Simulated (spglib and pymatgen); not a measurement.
## Rb$_{2}$CuH$_{4}$(Cl$_{2}$O)$_{2}$ in P4₂/mnm

Space group P4₂/mnm (No. 136); a = 7.794 Å, b = 7.794 Å, c = 8.085 Å, α = 90.00°, β = 90.00°, γ = 90.00°

```
atom  site  symmetry       x       y       z
----  ----  --------  ------  ------  ------
Rb      4d      -4..  0.0000  0.5000  0.2500
Cu      2a      m.mm  0.0000  0.0000  0.0000
H       8j       ..m  0.0732  0.0732  0.3171
Cl      4g      m.2m  0.2080  0.2080  0.5000
Cl      4f      m.2m  0.2062  0.2062  0.0000
O       4e      2.mm  0.0000  0.0000  0.2444
```

Expand the sites to the full conventional cell.

26 atoms, in fractional coordinates:

```
atom       x       y       z
----  ------  ------  ------
Rb    0.0000  0.5000  0.2500
Rb    0.0000  0.5000  0.7500
Rb    0.5000  0.0000  0.2500
Rb    0.5000  0.0000  0.7500
Cu    0.0000  0.0000  0.0000
Cu    0.5000  0.5000  0.5000
H     0.0732  0.0732  0.3171
H     0.0732  0.0732  0.6829
H     0.4268  0.5732  0.1829
H     0.4268  0.5732  0.8171
H     0.5732  0.4268  0.1829
H     0.5732  0.4268  0.8171
H     0.9268  0.9268  0.3171
H     0.9268  0.9268  0.6829
Cl    0.2080  0.2080  0.5000
Cl    0.2920  0.7080  0.0000
Cl    0.7080  0.2920  0.0000
Cl    0.7920  0.7920  0.5000
Cl    0.2062  0.2062  0.0000
Cl    0.2938  0.7062  0.5000
Cl    0.7062  0.2938  0.5000
Cl    0.7938  0.7938  0.0000
O     0.0000  0.0000  0.2444
O     0.0000  0.0000  0.7556
O     0.5000  0.5000  0.2556
O     0.5000  0.5000  0.7444
```

Coordinates from mp-24559 of the Materials Project (computed, not measured). By spglib and pymatgen, symprec 0.01 Å.
